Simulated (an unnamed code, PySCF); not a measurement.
C₂H₆As, SMILES C[As]C, multiplicity 2. Atoms are numbered in the order given.

```xyz
9

C      1.4709    -0.0038     0.8348
As     0.0000     0.0000    -0.4973
C     -1.4709     0.0038     0.8348
H      1.4103     0.8911     1.4752
H      2.4421    -0.0086     0.3192
H      1.4030    -0.8959     1.4783
H     -1.4030     0.8959     1.4783
H     -2.4421     0.0086     0.3192
H     -1.4103    -0.8911     1.4752
```
Charge 0, spin multiplicity 2.

Coordinates come from a B3LYP-D3(BJ)/def2-SVP optimisation. The isomer is the one that the SMILES or the coordinates give; other isomers of the formula were not compared.

Two levels are set side by side: PBE-D3(BJ)/def2-SVP (unnamed code) and B3LYP-D3(BJ)/def2-SVP (unnamed code). Each level has its own optimised geometry; the coordinates shown are those of the second. Frequencies come from the Hessian of PySCF at each geometry. Differences are taken from unrounded values.

| quantity | B3LYP-D3(BJ) | PBE-D3(BJ) | PBE-D3(BJ) minus B3LYP-D3(BJ) |
|---|---|---|---|
| mean bond length (Å) | 1.322 | 1.328 | 0.006 |
| bond C1–As2 (Å) | 1.984 | 1.986 | 0.001 |
| bond As2–C3 (Å) | 1.984 | 1.986 | 0.001 |
| bond C1–H4 (Å) | 1.102 | 1.110 | 0.008 |
| bond C1–H5 (Å) | 1.100 | 1.107 | 0.007 |
| bond C1–H6 (Å) | 1.102 | 1.110 | 0.008 |
| bond C3–H7 (Å) | 1.102 | 1.110 | 0.008 |
| bond C3–H8 (Å) | 1.100 | 1.107 | 0.007 |
| bond C3–H9 (Å) | 1.102 | 1.110 | 0.008 |
| highest harmonic wavenumber (cm⁻¹) | 3140 | 3089 | -51 |
| mean harmonic wavenumber (cm⁻¹) | 1506 | 1468 | -38 |
| zero-point energy (kcal/mol) | 45.21 | 44.06 | -1.14 |

GGA bonds tend to be longer and softer than those of functionals with exact exchange. Differences between two approximate levels are no errors against the true value.
